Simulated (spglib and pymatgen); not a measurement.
**LiBr: one structure**

```cif
data_Br2Li2
_chemical_formula_sum 'Li2 Br2'
_space_group_name_H-M_alt 'P63mc'
_space_group_IT_number 186
_space_group_name_Hall 'P 6c -2c'
_cell_length_a 4.13987
_cell_length_b 4.13987
_cell_length_c 6.69329
_cell_angle_alpha 90.000
_cell_angle_beta 90.000
_cell_angle_gamma 120.000
loop_
_atom_site_label
_atom_site_type_symbol
_atom_site_symmetry_multiplicity
_atom_site_Wyckoff_symbol
_atom_site_fract_x
_atom_site_fract_y
_atom_site_fract_z
_atom_site_occupancy
Li1 Li 2 b 0.33333 0.66667 0.37688 1
Br1 Br 2 b 0.66667 0.33333 0.49812 1
```

Which lines does a powder of this crystal give with Cu Kα radiation (λ = 1.54184 Å)?

Simulated powder pattern, Cu Kα, λ = 1.54184 Å (kinematic, ideal powder, no thermal factors, no anomalous dispersion; the 30 strongest lines at most, above 1 %, up to 2θ = 90°):

| 2θ (°) | d (Å) | I/Imax (%) | hkl |
|---|---|---|---|
| 24.83 | 3.585 | 29 | (1 0 -1 0) |
| 26.64 | 3.347 | 29 | (0002) |
| 28.24 | 3.160 | 100 | (1 0 -1 1) |
| 36.74 | 2.446 | 18 | (1 0 -1 2) |
| 43.73 | 2.070 | 24 | (1 1 -2 0) |
| 48.03 | 1.894 | 27 | (1 0 -1 3) |
| 50.94 | 1.793 | 3.8 | (2 0 -2 0) |
| 51.94 | 1.760 | 26 | (1 1 -2 2) |
| 52.87 | 1.732 | 17 | (2 0 -2 1) |
| 54.87 | 1.673 | 3.2 | (0004) |
| 58.40 | 1.580 | 4.5 | (2 0 -2 2) |
| 61.12 | 1.516 | 3.4 | (1 0 -1 4) |
| 66.96 | 1.397 | 9.7 | (2 0 -2 3) |
| 69.35 | 1.355 | 3.0 | (2 1 -3 0) |
| 70.96 | 1.328 | 14 | (2 1 -3 1) |
| 72.66 | 1.301 | 8.3 | (1 1 -2 4) |
| 75.73 | 1.256 | 4.2 | (2 1 -3 2) |
| 75.86 | 1.254 | 6.9 | (1 0 -1 5) |
| 78.14 | 1.223 | 1.7 | (2 0 -2 4) |
| 80.34 | 1.195 | 4.1 | (3 0 -3 0) |
| 83.46 | 1.158 | 11 | (2 1 -3 3) |
| 86.47 | 1.125 | 6.2 | (3 0 -3 2) |

Coordinates from mp-976280 of the Materials Project (computed, not measured). Analysis: spglib and pymatgen, 0.01 Å.
